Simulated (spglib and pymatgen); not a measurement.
An unreduced description of a crystal follows.

```cif
data_Al4HoNd
_chemical_formula_sum 'Al4 Ho1 Nd1'
_space_group_name_H-M_alt 'P 1'
_space_group_IT_number 1
_cell_length_a 5.59346
_cell_length_b 5.59346
_cell_length_c 5.59347
_cell_angle_alpha 120.000
_cell_angle_beta 60.000
_cell_angle_gamma 120.000
loop_
_space_group_symop_operation_xyz
  'x, y, z'
loop_
_atom_site_label
_atom_site_type_symbol
_atom_site_fract_x
_atom_site_fract_y
_atom_site_fract_z
_atom_site_occupancy
Al1 Al 0.99184 0.21352 0.53590 1
Al2 Al 0.99184 0.71404 0.53590 1
Al3 Al 0.99184 0.71404 0.03642 1
Al4 Al 0.49236 0.71404 0.53590 1
Ho1 Ho 0.61697 0.08891 0.16103 1
Nd1 Nd 0.36697 0.33891 0.91103 1
```

Problem. What is the symmetry of this crystal? Give space group, standard cell and sites.

Solution. Cubic, point group -43m, Pearson symbol cF24; the primitive cell holds 6 atoms. Sites, in one of the equivalent choices of origin:

Space group F-43m (No. 216); a = b = c = 7.9104 Å, α = β = γ = 90.00°

| atom | site | symmetry | x | y | z |
|---|---|---|---|---|---|
| Nd | 4a | -43m | 0.0000 | 0.0000 | 0.0000 |
| Ho | 4d | -43m | 0.7500 | 0.7500 | 0.7500 |
| Al | 16e | .3m | 0.3751 | 0.3751 | 0.3751 |

Coordinates from mp-1220051 of the Materials Project (computed, not measured). By spglib and pymatgen, symprec 0.01 Å.
